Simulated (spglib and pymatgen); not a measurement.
## Nb3Al: a form to analyse

```
CELL_PARAMETERS angstrom
      5.20732     0.00000     0.00000
      0.00000     5.20732     0.00000
      0.00000     0.00000     5.20732
ATOMIC_POSITIONS crystal
  Al 0.00000 0.00000 0.00000
  Al 0.50000 0.50000 0.50000
  Nb 0.25000 0.00000 0.50000
  Nb 0.75000 0.00000 0.50000
  Nb 0.50000 0.75000 0.00000
  Nb 0.50000 0.25000 0.00000
  Nb 0.00000 0.50000 0.75000
  Nb 0.00000 0.50000 0.25000
```

Q: Compute the reciprocal basis b1, b2, b3 (a_i·b_j = 2π δ_ij).

A: rows in 1/Å:
```
1.2066  0.0000  0.0000
0.0000  1.2066  0.0000
0.0000  0.0000  1.2066
```

Zone volume 1.757 Å⁻³.

Q: Reduce the Γ-centred 9×9×9 Monkhorst–Pack mesh by symmetry and time reversal: how many points are left?

A: 35 of 729.

Q: Which high-symmetry points and path would a band plot use?

A: Several could match; the one computed here: the path of Hinuma et al. (seekpath, lattice type cP2): Γ–X, X–M, M–Γ, Γ–R, R–X, R–M.

| point | k1 | k2 | k3 |
|---|---|---|---|
| Γ | 0.0000 | 0.0000 | 0.0000 |
| X | 0.0000 | 0.5000 | 0.0000 |
| M | 0.5000 | 0.5000 | 0.0000 |
| R | 0.5000 | 0.5000 | 0.5000 |

Structure: Materials Project mp-796, relaxed with DFT. By spglib and pymatgen, symprec 0.01 Å.
